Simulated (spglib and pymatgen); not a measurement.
Space group I422 (No. 97); a = b = 5.427 Å, c = 10.317 Å, α = β = γ = 90.00°

```
atom  site  symmetry       x       y       z
----  ----  --------  ------  ------  ------
Na      2b       422  0.0000  0.0000  0.5000
Er      2a       422  0.0000  0.0000  0.0000
Cu      4d      2.22  0.0000  0.5000  0.2500
F      16k         1  0.1673  0.3079  0.1207
```

### Question
List the spots of the zero-order Laue zone for the beam along [211].

### Answer
one of each Friedel pair, out to 0.95 1/Å (kinematic intensities, thin crystal, no double diffraction; above 0.5 % of the strongest):

```
hkl      g (1/Å)  d (Å)  I (%)
-------  -------  -----  -----
0 1 -1     0.208  4.803     19
2 -1 -3    0.504  1.983     16
2 0 -4     0.535  1.870    100
0 3 -3     0.625  1.601    4.7
2 1 -5     0.636  1.572    9.0
2 -3 -1    0.671  1.490    5.9
2 -4 0     0.824  1.214     26
0 4 -4     0.833  1.201     26
2 3 -7     0.950  1.053    2.6
```

Structure: Materials Project mp-1210068, relaxed with DFT. (spglib and pymatgen; tolerance 0.01 Å.)
